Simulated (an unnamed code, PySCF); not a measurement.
2,3-dichlorobuta-1,3-diene (C4H4Cl2), SMILES C=C(Cl)C(=C)Cl. Atoms are numbered in the order given.

```xyz
10

C      1.8199     0.4360     0.0000
C      0.4858     0.5551     0.0000
Cl    -0.2235     2.1641     0.0000
C     -0.4858    -0.5551     0.0000
C     -1.8199    -0.4360     0.0000
Cl     0.2235    -2.1641     0.0000
H      2.4586     1.3195     0.0000
H      2.2800    -0.5517     0.0000
H     -2.2800     0.5517     0.0000
H     -2.4586    -1.3195     0.0000
```
Charge 0, spin multiplicity 1.

Geometry: B3LYP-D3(BJ)/def2-SVP. One conformer was computed; it need not be the lowest.

Two levels are set side by side: PBE-D3(BJ)/def2-SVP (unnamed code) and B3LYP-D3(BJ)/def2-SVP (unnamed code). Each level has its own optimised geometry; the coordinates shown are those of the second. Frequencies come from the Hessian of PySCF at each geometry. Differences are taken from unrounded values.

```tsv
quantity	B3LYP-D3(BJ)	PBE-D3(BJ)	PBE-D3(BJ) minus B3LYP-D3(BJ)
mean bond length (Å)	1.337	1.342	0.005
bond C1–C2 (Å)	1.339	1.350	0.010
bond C2–Cl3 (Å)	1.758	1.756	-0.002
bond C2–C4 (Å)	1.475	1.476	0.001
bond C4–C5 (Å)	1.339	1.350	0.010
bond C4–Cl6 (Å)	1.758	1.756	-0.002
bond C1–H7 (Å)	1.090	1.098	0.008
bond C1–H8 (Å)	1.089	1.098	0.008
bond C5–H9 (Å)	1.089	1.098	0.008
bond C5–H10 (Å)	1.090	1.098	0.008
highest harmonic wavenumber (cm⁻¹)	3285	3222	-64
mean harmonic wavenumber (cm⁻¹)	1221	1185	-36
zero-point energy (kcal/mol)	41.88	40.66	-1.23
```

GGA bonds tend to be longer and softer than those of functionals with exact exchange. Differences between two approximate levels are no errors against the true value.
